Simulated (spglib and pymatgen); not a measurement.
An unreduced description of a crystal follows.

```xyz
8
Lattice="5.4460 1.1380 7.8782 1.2486 4.0592 8.6593 -2.8210 -3.1167 -3.5033" Properties=species:S:1:pos:R:3 pbc="T T T"
Cu     0.7290     0.3007     6.0638
F      3.6276     2.0152    10.9830
F      1.7664     2.7368     8.9906
F      0.6514     1.7030     4.6478
F      2.5127     0.9814     6.6402
F      1.6176    -0.9433     4.7831
F     -1.4081    -2.5145    -1.3150
Sn     4.2382     0.3985     7.4249
```

What is the symmetry of this crystal? Give space group, standard cell and sites.

Trigonal, point group -3, Pearson symbol hR8; the primitive cell holds 8 atoms. Sites, in one of the equivalent choices of origin:

Space group R-3, hexagonal axes (No. 148); a = b = 5.173 Å, c = 13.756 Å, α = β = 90.00°, γ = 120.00°

```csv
atom,site,symmetry,x,y,z
Cu,3b,-3.,0.0000,0.0000,0.5000
Sn,3a,-3.,0.0000,0.0000,0.0000
F,18f,1,0.0424,0.3326,0.0830
```

The structure is the DFT-relaxed one (GGA, GGA+U or r2SCAN) of Materials Project entry mp-13906. Worked out with spglib and pymatgen to 0.01 Å.
